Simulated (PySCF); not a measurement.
AlF, charge -1, doublet, at a GFN2-xTB geometry (such geometries of metal compounds can be far from the true shape) (a state made from the parent by changing its charge; the spin is typed, not shown lowest) (in this run its highest filled SCF level lies above zero, so its values depend strongly on the basis, on diffuse functions most of all). Base run: HF/def2-SV(P) (PySCF).

The PySCF input:
```python
from pyscf import gto, scf

mol = gto.Mole()
mol.atom = '''
    Al   -0.00000000   -0.00000000   -0.78722816
    F     0.00000000    0.00000000    1.13710734
'''
mol.basis = 'def2-sv(p)'
mol.charge = -1
mol.spin = 1
mol.verbose = 4
mol.build()

mf = scf.UHF(mol)
mf.kernel()
mf.analyze()
```

The base run was repeated with changes; each row names its change, and settings that it needs were set with it.

```json
[
 {"change": "base", "ΔE vs base (mEh)": "0.000", "SCF cycles": "11", "<S^2>": "0.766"},
 {"change": "diis = off; damp = 0.3 (with mf.diis_start_cycle = 200; with mf.max_cycle = 150)", "ΔE vs base (mEh)": "0.000", "SCF cycles": "31", "<S^2>": "0.766"},
 {"change": "init_guess = mod_huckel", "ΔE vs base (mEh)": "0.000", "SCF cycles": "10", "<S^2>": "0.766"},
 {"change": "solver = newton", "ΔE vs base (mEh)": "0.000", "SCF cycles": "-", "<S^2>": "0.766"},
 {"change": "DIIS = ADIIS", "ΔE vs base (mEh)": "0.000", "SCF cycles": "22", "<S^2>": "0.766"},
 {"change": "init_guess = sap", "ΔE vs base (mEh)": "0.000", "SCF cycles": "11", "<S^2>": "0.766"},
 {"change": "conv_tol_grad = 1e-7", "ΔE vs base (mEh)": "0.000", "SCF cycles": "15", "<S^2>": "0.766"},
 {"change": "conv_tol = 1e-12", "ΔE vs base (mEh)": "0.000", "SCF cycles": "14", "<S^2>": "0.766"},
 {"change": "level_shift = 0.5 (with mf.max_cycle = 100)", "ΔE vs base (mEh)": "0.000", "SCF cycles": "18", "<S^2>": "0.766"},
 {"change": "init_guess = atom", "ΔE vs base (mEh)": "0.000", "SCF cycles": "11", "<S^2>": "0.766"},
 {"change": "diis_space = 4", "ΔE vs base (mEh)": "0.000", "SCF cycles": "12", "<S^2>": "0.766"},
 {"change": "level_shift = 0.1 (with mf.max_cycle = 100)", "ΔE vs base (mEh)": "0.000", "SCF cycles": "12", "<S^2>": "0.766"},
 {"change": "conv_tol = 1e-4", "ΔE vs base (mEh)": "0.007", "SCF cycles": "6", "<S^2>": "0.764"}
]
```

Open shells are given as the SCF converged; they aren't shown to be the lowest states, and a large step between rows can be another state.
